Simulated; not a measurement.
# Nb2NOF MXene monolayer in a perpendicular field

Aim: how the Nb2NOF MXene monolayer screens a field along its normal, and what the field does to its bands. A positive field points along +c.

Program: an electronic-structure code. Level of theory: plane-wave DFT, PBE-D3(BJ), built-in PAW. Results are calculated unless marked as measured.

## (1) Starting point

The cell holds 5 atoms: 1 F, 2 Nb, 1 N and 1 O. Cell: a = 3.079 Å, b = 3.079 Å, c = 40.227 Å, α = 90.0°, β = 90.0°, γ = 120.0°. Vacuum lies along c.

Structure file:

```cif
data_structure
_symmetry_space_group_name_H-M 'P 1'
_symmetry_Int_Tables_number 1
_cell_length_a 3.0791
_cell_length_b 3.0791
_cell_length_c 40.2269
_cell_angle_alpha 90.000
_cell_angle_beta 90.000
_cell_angle_gamma 120.000
_cell_volume 330.28
loop_
_atom_site_label
_atom_site_type_symbol
_atom_site_fract_x
_atom_site_fract_y
_atom_site_fract_z
_atom_site_occupancy
F1 F 0.33333 0.66667 0.44249 1
Nb2 Nb 0.66667 0.33333 0.46767 1
N3 N 0.00000 0.00000 0.49787 1
Nb4 Nb 0.33333 0.66667 0.52807 1
O5 O 0.66667 0.33333 0.55751 1
```

## (2) Relaxing the slab

The starting cell is a guess, so the in-plane lattice and the atoms are relaxed first, with the slab cut off from its images along the normal.

input.yaml

```yaml
crystal:
  lattice:
    - [3.079076, 0.0, 0.0]
    - [-1.539538, 2.6665580362, 0.0]
    - [0.0, 0.0, 40.2268703439]
  atoms:
    - { symbol: F, position: [0.3333333333, 0.6666666667, 0.4424903018] }
    - { symbol: Nb, position: [0.6666666667, 0.3333333333, 0.4676689242] }
    - { symbol: "N", position: [0.0, 0.0, 0.4978706611] }
    - { symbol: Nb, position: [0.3333333333, 0.6666666667, 0.5280723981] }
    - { symbol: O, position: [0.6666666667, 0.3333333333, 0.5575096982] }
  periodic: [true, true, false]
kpoints:
  mp_grid: { grid: [12, 12, 1] }
hamiltonian:
  xc: pbe
  dispersion: d3bj
scf:
  occupations: { method: fermi_dirac, width: 0.05 }
  convergence: { dr2_threshold: 1.0e-09 }
relax:
  f_tol: 0.004
  max_steps: 90
  cell: {}
output:
  write_potential: true
  write_density: true
  volumetric_format: npy
```

On the command line:

```bash
> dft run input.yaml --threads 2 --pin off --max-ram 3072MiB --backend cpu --events-out ev --progress --plain --runs-dir out
```

Numbers of over 12 decimals in the logs are rounded to 6 here.

The program printed:

```text
Warning: relax.cell: scf.convergence.dr2_threshold = 1e-9 eV is looser than the 2.33704557001e-10 eV advised for a relaxation that steers and ends on the stress (1e-10 eV for each atom of the cell: 5, times the square of relax.cell.stress_2d_tol = 0.05 N/m over 14.6 Å (the atoms' height at the walk's start and 5 Å past either face), 3.418e-2 GPa, over a crystal's default 0.05). What an SCF threshold leaves in a stress goes as its square root, and in the free energy as the threshold itself, and one threshold admits the most on a small cell: [figures from the program's tests cut] Set scf.convergence.dr2_threshold to 2.33704557001e-10 eV or tighter. [rest of the remark cut]
Engine: dft, x86_64-unknown-linux-gnu
Pseudopotentials: kind: paw
Pseudopotential: F, paw, valence charge 7, recommended cutoff 420 eV (normal), F.paw
Pseudopotential: Nb, paw, valence charge 13, recommended cutoff 420 eV (normal), Nb.paw
Pseudopotential: N, paw, valence charge 5, recommended cutoff 420 eV (normal), N.paw
Pseudopotential: O, paw, valence charge 6, recommended cutoff 420 eV (normal), O.paw
Functional definition: PBE
  parameter kappa = 0.804
  parameter beta = 0.066725
  exchange = pbe_x(kappa = kappa, mu = beta*pi^2/3)
  correlation = pbe_c(beta = beta)
Crystal: 5 atoms, lattice volume = 330.284 Å³
Basis set: ecut = 420 eV, 6423 PW (Γ), exchange–correlation on 48×48×540 points (8 copies of the dense FFT grid, shifted against one another)
Bands: 27, of which v1, the nominal top of the filled ones, is band 22 counted from 1 (21 counted from 0)
Symmetry: 6 space group operations
Space group: P3m1 (ITA 156), of the structure as read, at distance tolerance 6.9e-5 Å
k-points: 19 of 144 (time reversal used)
Non-local potential: F, projectors of the file, l = 0: 2, l = 1: 2, l = 2: 1
Non-local potential: Nb, projectors of the file, l = 0: 3, l = 1: 2, l = 2: 2, l = 3: 1
Non-local potential: N, projectors of the file, l = 0: 2, l = 1: 2, l = 2: 1
Non-local potential: O, projectors of the file, l = 0: 2, l = 1: 2, l = 2: 1
PAW form: soft (Blöchl's): semilocal exchange-correlation on the pseudo side does not see the compensation charge
PAW one-centre angular grid: F, 110 points (default); XC on 64 Gauss nodes
PAW one-centre angular grid: Nb, 590 points (default); XC on 64 Gauss nodes
PAW one-centre angular grid: N, 110 points (default); XC on 64 Gauss nodes
PAW one-centre angular grid: O, 110 points (default); XC on 64 Gauss nodes
Initial density: superposition of atomic densities (neutral atoms: chi_scale 0, normalization atom), corrected by the library's trained network
Initial wavefunctions: pseudopotential atomic-orbital guess
Functional: x = pbe(κ = 0.804, μ = 0.219515), c = pbe(β = 0.066725)
SCF iter   1: F=—  HF=-10868.075083 eV  |F-HF|=—  |Δ(HF+E_count)|=         —  Δρ=6.86e-3  dr2=9.95e-1  ethr=1.77e-3  ⟨swp⟩=13.0  Hψ=4018  notcnv=0
preconditioner: auto → LDOS  [metal: Δε(μ)=0.107 eV  Ē_g=9.388 eV  σ=0.050 eV  W_gap=0.43  n_scr=24 (ndim 8)  ℏωp=10.4 eV  f_vac=0.812  D(μ)=1.73/eV (n_scr^D=12)  β→1.0]
SCF iter   2: F=—  HF=-10868.065542 eV  |F-HF|=—  |Δ(HF+E_count)|=   9.54e-3  Δρ=5.96e-3  dr2=1.07e0  ethr=1.77e-3  ⟨swp⟩=3.6  Hψ=1072  notcnv=0
SCF iter   3: F=—  HF=-10868.025174 eV  |F-HF|=—  |Δ(HF+E_count)|=   4.04e-2  Δρ=9.46e-4  dr2=7.87e-3  ethr=1.77e-3  ⟨swp⟩=2.3  Hψ=699  notcnv=0
SCF iter   4: F=—  HF=-10868.031344 eV  |F-HF|=—  |Δ(HF+E_count)|=   6.17e-3  Δρ=1.47e-3  dr2=2.28e-2  ethr=1.79e-5  ⟨swp⟩=4.4  Hψ=1654  notcnv=0
SCF iter   5: F=—  HF=-10868.028596 eV  |F-HF|=—  |Δ(HF+E_count)|=   2.75e-3  Δρ=2.25e-4  dr2=4.18e-4  ethr=1.79e-5  ⟨swp⟩=3.6  Hψ=1146  notcnv=0
SCF iter   6: F=—  HF=-10868.028631 eV  |F-HF|=—  |Δ(HF+E_count)|=   3.49e-5  Δρ=8.76e-5  dr2=3.93e-5  ethr=9.49e-7  ⟨swp⟩=3.4  Hψ=1207  notcnv=0
SCF iter   7: F=—  HF=-10868.028569 eV  |F-HF|=—  |Δ(HF+E_count)|=   6.17e-5  Δρ=2.45e-5  dr2=2.86e-6  ethr=8.93e-8  ⟨swp⟩=3.3  Hψ=1181  notcnv=0
SCF iter   8: F=—  HF=-10868.028634 eV  |F-HF|=—  |Δ(HF+E_count)|=   6.43e-5  Δρ=1.80e-5  dr2=2.16e-6  ethr=6.50e-9  ⟨swp⟩=3.5  Hψ=1127  notcnv=0
SCF iter   9: F=—  HF=-10868.028634 eV  |F-HF|=—  |Δ(HF+E_count)|=   1.35e-7  Δρ=6.17e-6  dr2=4.03e-7  ethr=4.90e-9  ⟨swp⟩=2.6  Hψ=697  notcnv=0
SCF iter  10: F=—  HF=-10868.028634 eV  |F-HF|=—  |Δ(HF+E_count)|=   3.71e-8  Δρ=1.47e-6  dr2=4.74e-8  ethr=9.17e-10  ⟨swp⟩=3.4  Hψ=1021  notcnv=0
SCF iter  11: F=—  HF=-10868.028634 eV  |F-HF|=—  |Δ(HF+E_count)|=   8.71e-9  Δρ=9.84e-7  dr2=4.32e-9  ethr=1.08e-10  ⟨swp⟩=3.2  Hψ=1045  notcnv=0
SCF iter  12: F=-10868.028634 eV  HF=-10868.028634 eV  |F-HF|=1.15e-9  |Δ(HF+E_count)|=   1.04e-8  Δρ=2.07e-7  dr2=1.65e-10  ethr=2.27e-12  ⟨swp⟩=13.7  Hψ=4865  notcnv=0
SCF 1 converged in 12 iterations: F = -10868.028634 eV  dr2 = 1.65e-10
  greatest PAW one-centre occupation: 0.998 electrons in one spin orbital (limit 2), on the Nb atom at site 3 (counted from 0), in its partial waves of l = 0
relax step   1: F+E_penalty+E_count = -10868.02863374 eV  Δ(F+E_penalty+E_count) = +0.000e0 eV  max|allowed force component| = 7.067e0 eV/Å  Δτ_max = 0.0000 Å  P = +13.127 N/m  Ω = 330.284 Å³  fix = [c, alpha, beta]  reactions: c +0.000 N/m  (12 SCF iters, accepted)
Crystal: 5 atoms, lattice volume = 342.957 Å³
Basis set: ecut = 420 eV, 6627 PW (Γ), exchange–correlation on 48×48×540 points (8 copies of the dense FFT grid, shifted against one another)
Initial density: handed on by an earlier stage of this run
Initial wavefunctions: those handed on with the density
iter 1 solved again at ethr=1.50e-3 eV; its pass at ethr=3.10e-3 eV (dr2=6.61e-1 eV) is discarded
SCF iter   1: F=—  HF=-10869.454920 eV  |F-HF|=—  |Δ(HF+E_count)|=         —  Δρ=1.09e-2  dr2=6.55e-1  ethr=1.50e-3  ⟨swp⟩=1.6  Hψ=4434  notcnv=0
preconditioner: auto → LDOS  [insulator: Δε(μ)=0.228 eV  Ē_g=9.399 eV  σ=0.050 eV  W_gap=0.55  n_scr=24 (ndim 8)  ℏωp=10.2 eV  f_vac=0.821  D(μ)=1.18/eV (n_scr^D=10)  ε∞_Penn≈2.2  β→1.0]
SCF iter   2: F=—  HF=-10869.362506 eV  |F-HF|=—  |Δ(HF+E_count)|=   9.24e-2  Δρ=5.48e-3  dr2=1.75e-1  ethr=1.49e-3  ⟨swp⟩=5.4  Hψ=1703  notcnv=0
SCF iter   3: F=—  HF=-10869.309390 eV  |F-HF|=—  |Δ(HF+E_count)|=   5.31e-2  Δρ=1.91e-3  dr2=5.31e-2  ethr=3.98e-4  ⟨swp⟩=4.7  Hψ=1423  notcnv=0
SCF iter   4: F=—  HF=-10869.305016 eV  |F-HF|=—  |Δ(HF+E_count)|=   4.37e-3  Δρ=1.06e-3  dr2=8.58e-3  ethr=1.21e-4  ⟨swp⟩=2.9  Hψ=952  notcnv=0
SCF iter   5: F=—  HF=-10869.304820 eV  |F-HF|=—  |Δ(HF+E_count)|=   1.96e-4  Δρ=2.42e-4  dr2=6.62e-4  ethr=1.95e-5  ⟨swp⟩=3.2  Hψ=1002  notcnv=0
[...]
SCF iter  11: F=-10869.427128 eV  HF=-10869.427128 eV  |F-HF|=3.20e-9  |Δ(HF+E_count)|=   1.42e-8  Δρ=2.53e-7  dr2=1.44e-10  ethr=2.27e-12  ⟨swp⟩=13.5  Hψ=4741  notcnv=0
SCF 3 converged in 11 iterations: F = -10869.427128 eV  dr2 = 1.44e-10
relax step   3: F+E_penalty+E_count = -10869.42712784 eV  Δ(F+E_penalty+E_count) = -1.221e-1 eV  max|allowed force component| = 4.932e-1 eV/Å  Δτ_max = 0.1325 Å  P = +1.339 N/m  Ω = 339.986 Å³  energy of the carried Pulay correction = -5.751e-3 eV  fix = [c, alpha, beta]  reactions: c +0.000 N/m  (11 SCF iters, accepted)
[... from here on, the SCF cycles and remarks between the steps are left out ...]
relax step   4: F+E_penalty+E_count = -10869.43515231 eV  Δ(F+E_penalty+E_count) = -8.024e-3 eV  max|allowed force component| = 2.621e-1 eV/Å  Δτ_max = 0.0136 Å  P = +0.309 N/m  Ω = 342.366 Å³  energy of the carried Pulay correction = -7.136e-3 eV  fix = [c, alpha, beta]  reactions: c +0.000 N/m  (8 SCF iters, accepted)
relax step   5: F+E_penalty+E_count = -10869.43749539 eV  Δ(F+E_penalty+E_count) = -2.343e-3 eV  max|allowed force component| = 4.212e-2 eV/Å  Δτ_max = 0.0176 Å  P = +0.022 N/m  Ω = 343.275 Å³  energy of the carried Pulay correction = -7.663e-3 eV  fix = [c, alpha, beta]  reactions: c +0.000 N/m  (8 SCF iters, accepted)
relax step   6: F+E_penalty+E_count = -10869.43762122 eV  Δ(F+E_penalty+E_count) = -1.258e-4 eV  max|allowed force component| = 1.772e-2 eV/Å  Δτ_max = 0.0030 Å  P = +0.010 N/m  Ω = 343.149 Å³  energy of the carried Pulay correction = -7.590e-3 eV  fix = [c, alpha, beta]  reactions: c +0.000 N/m  (7 SCF iters, accepted)
relax step   7: F+E_penalty+E_count = -10869.43759805 eV  Δ(F+E_penalty+E_count) = +2.317e-5 eV  max|allowed force component| = 8.200e-4 eV/Å  Δτ_max = 0.0009 Å  P = -0.002 N/m  Ω = 343.211 Å³  energy of the carried Pulay correction = -7.626e-3 eV  fix = [c, alpha, beta]  reactions: c -0.000 N/m  (6 SCF iters, accepted)
relax step   8: F+E_penalty+E_count = -10869.44796145 eV  Δ(F+E_penalty+E_count) = -1.036e-2 eV  max|allowed force component| = 2.303e-3 eV/Å  Δτ_max = 0.0000 Å  P = +0.272 N/m  Ω = 343.211 Å³  fix = [c, alpha, beta]  reactions: c +0.000 N/m  stress off target by 2.72e-1 N/m on what of the cell is left free  SCF on the basis re-selected at this cell (its energy is not comparable with the rows above)  (7 SCF iters)
relax step   9: F+E_penalty+E_count = -10869.44771306 eV  Δ(F+E_penalty+E_count) = +2.484e-4 eV  max|allowed force component| = 4.625e-3 eV/Å  Δτ_max = 0.0020 Å  P = -0.011 N/m  Ω = 343.827 Å³  energy of the carried Pulay correction = -3.776e-4 eV  fix = [c, alpha, beta]  reactions: c -0.000 N/m  (7 SCF iters, accepted)
relax step  10: F+E_penalty+E_count = -10869.44771155 eV  Δ(F+E_penalty+E_count) = +1.513e-6 eV  max|allowed force component| = 1.537e-3 eV/Å  Δτ_max = 0.0004 Å  P = +0.006 N/m  Ω = 343.831 Å³  energy of the carried Pulay correction = -3.799e-4 eV  fix = [c, alpha, beta]  reactions: c +0.000 N/m  (5 SCF iters, accepted)
iter 1 solved again at ethr=8.34e-8 eV; its pass at ethr=3.10e-3 eV (dr2=3.67e-5 eV) is discarded
SCF iter   1: F=—  HF=-10869.448079 eV  |F-HF|=—  |Δ(HF+E_count)|=         —  Δρ=1.09e-5  dr2=3.07e-8  ethr=8.34e-8  ⟨swp⟩=8.1  Hψ=7064  notcnv=0
SCF iter   2: F=—  HF=-10869.448113 eV  |F-HF|=—  |Δ(HF+E_count)|=   3.38e-5  Δρ=3.61e-6  dr2=3.37e-8  ethr=6.98e-11  ⟨swp⟩=5.5  Hψ=1823  notcnv=0
SCF iter   3: F=—  HF=-10869.448111 eV  |F-HF|=—  |Δ(HF+E_count)|=   1.82e-6  Δρ=1.98e-6  dr2=1.96e-8  ethr=6.98e-11  ⟨swp⟩=3.1  Hψ=966  notcnv=0
SCF iter   4: F=-10869.448113 eV  HF=-10869.448112 eV  |F-HF|=4.56e-7  |Δ(HF+E_count)|=   1.38e-6  Δρ=5.04e-7  dr2=7.89e-10  ethr=2.27e-12  ⟨swp⟩=17.3  Hψ=5832  notcnv=0
SCF 11 converged in 4 iterations: F = -10869.448113 eV  dr2 = 7.89e-10
relax step  11: F+E_penalty+E_count = -10869.44811253 eV  Δ(F+E_penalty+E_count) = -4.010e-4 eV  max|allowed force component| = 1.469e-3 eV/Å  Δτ_max = 0.0000 Å  P = +0.009 N/m  Ω = 343.831 Å³  fix = [c, alpha, beta]  reactions: c +0.000 N/m  stress off target by 8.69e-3 N/m on what of the cell is left free  SCF on the basis re-selected at this cell (its energy is not comparable with the rows above)  (4 SCF iters)
basis re-selected at this cell: Δ(F+E_penalty+E_count) = -4.010e-4 eV, ΔP = +0.003 N/m vs the last step (what re-selecting the basis moved, of the pressure what is left beyond the Pulay correction that the steps carried, after the strain that the cell walked since its last selection, with what the two solves' SCF thresholds leave and, on support functions, any second-order correction that the steps lacked; it is no m [...]
WARN: The output density's exchange-correlation potential varies sharply where the density is thin. Do not read a vacuum level from v_tot or v_xc, or from such a field of the output density. On a cell that repeats whose density bears no net charge and no dipole along the vacuum's axis use v_es (v_loc + v_h of the components); under efield.dipole_correction with no amplitude use v_es + v_field, which holds any externa [...]
SCF converged after 4 iterations
Free energy (F): -10869.448113 eV
Harris-Foulkes:  -10869.448112 eV  (|F-HF|=4.56e-7)
Internal energy: -10869.437957 eV  (E = F + TS)
E sigma→0 (E₀):  -10869.443035 eV
Entropy (-TS):   -0.010155 eV (-2.031 meV/atom)
Fermi energy:    -5.002851 eV
--- Per-component energies (eV) ---
  E_band       = -1075.700383
  E_kinetic    = 1305.749593
  E_local      = -170202.148212  (includes V_loc(G=0)·N_el)
  E_nonlocal   = 404.442337
  E_hartree    = 84225.667594
  E_xc         = -566.366033
  E_vxc        = -701.007047  (∫ρ·V_xc dr)
  E_paw        = -6631.457016  (= ΣΔE_a)
  E_vpaw       = -334.075478  (= ΣTr[D̂ρ^β])
  E_aug_tail   = 0.004606  (compensation charges beyond the density's cutoff)
  E_ewald      = 80595.922100
  E_disp       = -1.252926  (pairwise vdW)
  E_smearing   = -0.010155  (= −TS)
  E_closure    = 0.000000  (closes the sum)
  Σ components = -10869.448113   (vs F -10869.448113, Δ=0.00e0)
--- Forces (eV/Å), atoms counted from 1 ---
  atom   1  F      0.00000000     0.00000000    -0.00099872
  atom   2  Nb    -0.00000000     0.00000000    -0.00146927
  atom   3  N      0.00000000    -0.00000000     0.00032449
  atom   4  Nb     0.00000000     0.00000000     0.00139986
  atom   5  O     -0.00000000     0.00000000     0.00074150
  max |Σ_I F_I| component: 2.14e-6 eV/Å
--- 2D stress c σ (N/m, compression-positive) ---
        0.008694       0.000000      -0.000000
        0.000000       0.008694      -0.000000
       -0.000000      -0.000000       0.000000
  P = ½ c Tr σ = 0.0087 N/m
--- Band table (eV; the first three rows and the last of 19) ---
  k-point 0: bands = [... 18 lower, -9.5174, -9.4629, -6.4877, -6.4877, -5.3351, -3.8251, -3.8251, -3.7398, ... 1 higher]
  k-point 1: bands = [... 18 lower, -9.5900, -9.2258, -6.6010, -6.3491, -5.3714, -3.9910, -3.6981, -3.3851, ... 1 higher]
  k-point 2: bands = [... 18 lower, -9.7257, -9.1205, -6.8681, -5.9581, -5.4438, -3.9296, -3.4293, -3.1831, ... 1 higher]
  k-point 18: bands = [... 18 lower, -9.5736, -9.4958, -5.8826, -5.6462, -5.2166, -3.4696, -3.1266, -2.5712, ... 1 higher]
  the weakly bound empty levels are not read free of the cell's end (no_gap_told)
--- Relaxed structure (9 steps of the walk, 9 accepted, 2 SCFs on fresh bases) ---
  F+E_penalty+E_count = -10869.44811253 eV   max|allowed force component| = 1.469e-3 eV/Å   (the final SCF, on the basis selected at the relaxed cell)
  cell:  # Å, volume = 343.8308 Å³
    - [3.141586, 0, 0]
    - [-1.570793, 2.720693, 0]
    - [0, 0, 40.2268703439]
  atoms:
    - { symbol: F, position: [0.333333, 0.666667, 0.437678] }
    - { symbol: Nb, position: [0.666667, 0.333333, 0.472640] }
    - { symbol: N, position: [2.109401051760303e-18, 6.026860147898053e-19, 0.498950] }
    - { symbol: Nb, position: [0.333333, 0.666667, 0.529143] }
    - { symbol: O, position: [0.666667, 0.333333, 0.555201] }
```

The job ended after 70 s (2 threads of Intel Xeon Platinum 8375C at 2.90GHz (Ice Lake), shared host; peak memory 0.69 GiB; 2.3 min of CPU time).

Relaxation path:

| step | energy less that of the first step (eV) | largest force component (eV/Å) | volume (Å³) |
| --- | --- | --- | --- |
| 1 | 0.0000 | 7.0669 | 330.28 |
| 2 | -1.2764 | 1.3512 | 342.96 |
| 3 | -1.3985 | 0.4932 | 339.99 |
| 4 | -1.4065 | 0.2621 | 342.37 |
| 5 | -1.4089 | 0.0421 | 343.28 |
| 6 | -1.4090 | 0.0177 | 343.15 |
| 7 | -1.4090 | 0.0008 | 343.21 |
| 8* | -1.4193 | 0.0023 | 343.21 |
| 9 | -1.4191 | 0.0046 | 343.83 |
| 10 | -1.4191 | 0.0015 | 343.83 |
| 11* | -1.4195 | 0.0015 | 343.83 |

Relaxation steps marked * repeat the geometry before them on a plane-wave basis chosen anew for their cell, so energy and pressure can jump there.

Forces are held to the 6 operations that the run works with; a distortion that breaks them can't arise in this run.

| cell as run | before | after | change |
| --- | --- | --- | --- |
| a (Å) | 3.079 | 3.142 | +2.0 % |
| b (Å) | 3.079 | 3.142 | +2.0 % |

The atoms that moved most (Å, along periodic axes as changes of fractional coordinates times the final cell, across vacuum about the mean position):

| atom | dx | dy | dz | length |
| --- | --- | --- | --- | --- |
| Nb2 | 0.000 | 0.000 | 0.200 | 0.200 |
| F1 | 0.000 | 0.000 | -0.194 | 0.194 |
| O5 | 0.000 | 0.000 | -0.093 | 0.093 |
| N3 | 0.000 | 0.000 | 0.043 | 0.043 |
| Nb4 | 0.000 | 0.000 | 0.043 | 0.043 |

The relaxed structure:

```xyz
5
Lattice="3.1416 0.0000 0.0000 -1.5708 2.7207 0.0000 0.0000 0.0000 40.2269" Properties=species:S:1:pos:R:3
F     0.0000    1.8138   17.6064
Nb    1.5708    0.9069   19.0128
N     0.0000    0.0000   20.0712
Nb    0.0000    1.8138   21.2858
O     1.5708    0.9069   22.3340
```

Numbers from this step:

- energy at zero smearing: -10869.4430 eV

The lattice constant a goes from 3.079 to 3.142 Å.

(Part 1 of 2 ends here.)

[Logs are printed without paths, hosts, clocks, repeated set-up lines and the standing remarks that a program may print on its own settings, such as how far it seeks lower states.]

[Hosts, paths, dates, database ids (printed as entryN), source tags and the programs' standing remarks are cut or masked in the printed files.]

[Maps of the electrostatic potential energy from the program leave out the sawtooth potential of an applied field or a dipole correction, so their vacuum need not be flat; planar profiles and work functions include it.]
